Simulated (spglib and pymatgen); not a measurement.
A powder of YMgPd is hexagonal.

Simulated powder pattern, Cu Kα, λ = 1.54184 Å (kinematic, ideal powder, no thermal factors, no anomalous dispersion; the 18 strongest lines at most, above 1 %, up to 2θ = 90°):

```
2θ (°)  I/Imax (%)
------  ----------
24.01           43
25.81           23
27.80           12
32.59           66
35.54          100
37.05           18
42.24           36
43.35           34
44.26           23
49.17           13
50.97           10
51.32           10
56.36           15
62.83           21
67.61           24
68.28          9.3
75.75           10
78.00           11
```

Problem. Assign Miller indices and find the cell.

Solution. Centring P, a = b = 7.4120 Å, c = 4.0933 Å, α = β = 90.00°, γ = 120.00°. Lines: 24.01° (1 1 -2 0), 25.81° (1 0 -1 1), 27.80° (2 0 -2 0), 32.59° (1 1 -2 1), 35.54° (2 0 -2 1), 37.05° (2 1 -3 0), 42.24° (3 0 -3 0), 43.35° (2 1 -3 1), 44.26° (0002), 49.17° (2 2 -4 0), 50.97° (1 1 -2 2), 51.32° (3 1 -4 0), 56.36° (3 1 -4 1), 62.83° (3 0 -3 2), 67.61° (3 2 -5 1), 68.28° (2 2 -4 2), 75.75° (2 0 -2 3), 78.00° (5 0 -5 1). The structure behind the pattern has space group P-62m (No. 189); the lines alone need not fix it.

Coordinates from mp-12696 of the Materials Project (computed, not measured). By spglib and pymatgen, symprec 0.01 Å.
